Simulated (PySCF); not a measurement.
Level of theory: PBE-D3(BJ)/def2-TZVP // r2SCAN-D4/def2-TZVP run with PySCF. Isolated molecules, 0 K electronic values unless said otherwise. 

Reference species (SMILES): `F[Si](O)(F)F` (neutral, multiplicity 1).

dipole moment: 2.12 D

Changed species: `F[Si](F)(F)Cl` (whole molecule; the reference has whole molecule).

### Question
What does the change do to the dipole moment?

### Answer
the dipole moment falls by 1.51 D, to 0.61 D.
